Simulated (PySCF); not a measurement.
Gas-phase reaction: 2 ZrCl3OH + Cl2 + H2O → 2 ZrCl4.H2O + O

Method: PySCF energies (xtb for GFN2) plus ideal-gas RRHO corrections (1 bar). † marks an energy on the PBE0/def2-TZVP geometry and frequencies; other levels use their own. MP2 freezes the core. Open shells (unrestricted): O (multiplicity 3); the rest are closed-shell singlets. GFN2 has no spin-polarisation term. Spin-orbit splitting is ignored; it lowers the true energy and changes the entropy of O. B3LYP is the form with VWN-RPA correlation. Zr: scalar-relativistic def2 core potential, no spin-orbit coupling. Adducts (ZrCl4.H2O) have no counterpoise correction, and HF, PBE, BLYP, B3LYP and PBE0 lack dispersion. ZrCl3OH, ZrCl4.H2O: computed as isolated molecules; such fragments, hydroxides, amides, oligomers or adducts are transient or little studied in the gas. MP2 isn't extrapolated to the basis-set limit.

```json
[
 {"level": "B3LYP/def2-TZVP†", "ΔH°(298 K), kJ": "188"},
 {"level": "GFN2-xTB", "ΔH°(298 K), kJ": "333"},
 {"level": "MP2/def2-TZVPP†", "ΔH°(298 K), kJ": "143"},
 {"level": "PBE/def2-SVP", "ΔH°(298 K), kJ": "[?]"},
 {"level": "PBE/def2-TZVP†", "ΔH°(298 K), kJ": "216"},
 {"level": "PBE0/def2-QZVP†", "ΔH°(298 K), kJ": "[?]"},
 {"level": "r2SCAN/def2-TZVP†", "ΔH°(298 K), kJ": "148"},
 {"level": "LDA/def2-TZVP†", "ΔH°(298 K), kJ": "[?]"},
 {"level": "ωB97M-V/def2-TZVP†", "ΔH°(298 K), kJ": "[?]"}
]
```

Problem. Some entries are withheld; supply them.

Solution. 
- PBE/def2-SVP, ΔH°(298 K), kJ: 154
- PBE0/def2-QZVP†, ΔH°(298 K), kJ: 172
- LDA/def2-TZVP†, ΔH°(298 K), kJ: 245
- ωB97M-V/def2-TZVP†, ΔH°(298 K), kJ: 152
